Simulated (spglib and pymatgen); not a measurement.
## K2Te2Pd in Immm

Space group Immm (No. 71); a = 4.0132 Å, b = 7.9545 Å, c = 10.3016 Å, α = 90.00°, β = 90.00°, γ = 90.00°

```tsv
atom	site	symmetry	x	y	z
K	4j	mm2	0.0000	0.5000	0.2009
Te	4h	m2m	0.5000	0.2208	0.0000
Pd	2a	mmm	0.0000	0.0000	0.0000
```

Question: What layers does a cut along (010) meet, and what is the surface unit cell?

Answer: Surface mesh 4.013 Å × 10.302 Å, angle 90.0°, area 41.34 Å². The stacking repeats (up to a lateral shift) every 3.977 Å. Layers (atoms within 0.1 Å grouped), per mesh:

```json
[
 {"layer": "1", "height (Å)": "0.00", "atoms": "Te", "gap to next (Å)": "0.46"},
 {"layer": "2", "height (Å)": "0.46", "atoms": "Te", "gap to next (Å)": "1.76"},
 {"layer": "3", "height (Å)": "2.22", "atoms": "K2 Pd", "gap to next (Å)": "1.76"}
]
```

Structure: Materials Project mp-1206350, relaxed with DFT. By spglib and pymatgen, symprec 0.01 Å.
